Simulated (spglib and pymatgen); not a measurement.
## Pr5Si4 in P4₁2₁2

```cif
data_Pr20Si16
_chemical_formula_sum 'Pr20 Si16'
_space_group_name_H-M_alt 'P41212'
_space_group_IT_number 92
_space_group_name_Hall 'P 4abw 2nw'
_cell_length_a 7.95961
_cell_length_b 7.95961
_cell_length_c 15.35796
_cell_angle_alpha 90.000
_cell_angle_beta 90.000
_cell_angle_gamma 90.000
loop_
_atom_site_label
_atom_site_type_symbol
_atom_site_symmetry_multiplicity
_atom_site_Wyckoff_symbol
_atom_site_fract_x
_atom_site_fract_y
_atom_site_fract_z
_atom_site_occupancy
Pr1 Pr 4 a 0.19082 0.19082 0.50000 1
Pr2 Pr 8 b 0.48959 0.12171 0.05166 1
Pr3 Pr 8 b 0.01953 0.12725 0.12469 1
Si1 Si 8 b 0.30238 0.33116 0.20236 1
Si2 Si 8 b 0.07801 0.28893 0.30868 1
```

### Question
Do the factor-group analysis of the Γ-point phonons.

### Answer
Point group 422, 36 atoms in the primitive cell, 108 modes. Γ = 13A1 + 14A2 + 14B1 + 13B2 + 27E. Acoustic: A2 + E. IR active: 13A2 + 26E. Raman active: 13A1 + 14B1 + 13B2 + 26E. Silent: none. (Labels as in phonopy's character tables, standard setting.)

Coordinates from mp-542465 of the Materials Project (computed, not measured). (spglib and pymatgen; tolerance 0.01 Å.)
